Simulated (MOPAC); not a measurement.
MOPAC input (AM1):

```
AM1 1SCF CHARGE=1 GEO-OK AUX(PRECISION=9) THREADS=1
HCl2Ge

Cl   -0.54221995 1   -1.76617131 1    0.01326095 1
Ge    0.51640954 1    0.00111244 1   -0.00070279 1
Cl   -0.54985823 1    1.76381879 1   -0.01177471 1
H     2.04022379 1    0.00439500 1   -0.00277659 1
```

Q: What heat of formation does the run end on, and which ionisation energy by Koopmans theorem?

A: 158.54 kcal/mol; 18.06 eV.
